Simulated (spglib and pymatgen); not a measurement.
Space group Im-3 (No. 204); a = 7.7886 Å, b = 7.7886 Å, c = 7.7886 Å, α = 90.00°, β = 90.00°, γ = 90.00°

| atom | site | symmetry | x | y | z |
|---|---|---|---|---|---|
| Ni | 8c | .-3. | 0.2500 | 0.2500 | 0.2500 |
| P | 24g | m.. | 0.0000 | 0.1422 | 0.3562 |

Compute the powder pattern for Co Kα radiation (λ = 1.79026 Å).

Simulated powder pattern, Co Kα, λ = 1.79026 Å (kinematic, ideal powder, no thermal factors, no anomalous dispersion; the 30 strongest lines at most, above 1 %, up to 2θ = 90°):

```csv
2θ (°),d (Å),I/Imax (%),hkl
18.71,5.507,24,(110)
26.58,3.894,71,(200)
32.70,3.180,12,(211)
37.94,2.754,70,(220)
42.62,2.463,87,(310)+(301)
46.92,2.248,33,(222)
50.94,2.082,17,(321)+(312)
54.74,1.947,7.3,(400)
58.37,1.836,5.8,(330)+(411)
61.86,1.742,100,(402)+(420)
65.24,1.661,5.7,(332)
68.53,1.590,53,(422)
71.75,1.527,35,(413)+(431)
81.10,1.377,3.1,(440)
84.16,1.336,5.8,(433)+(530)
87.19,1.298,3.3,(442)+(600)
```

The structure is the DFT-relaxed one (GGA, GGA+U or r2SCAN) of Materials Project entry mp-2301. By spglib and pymatgen, symprec 0.01 Å.
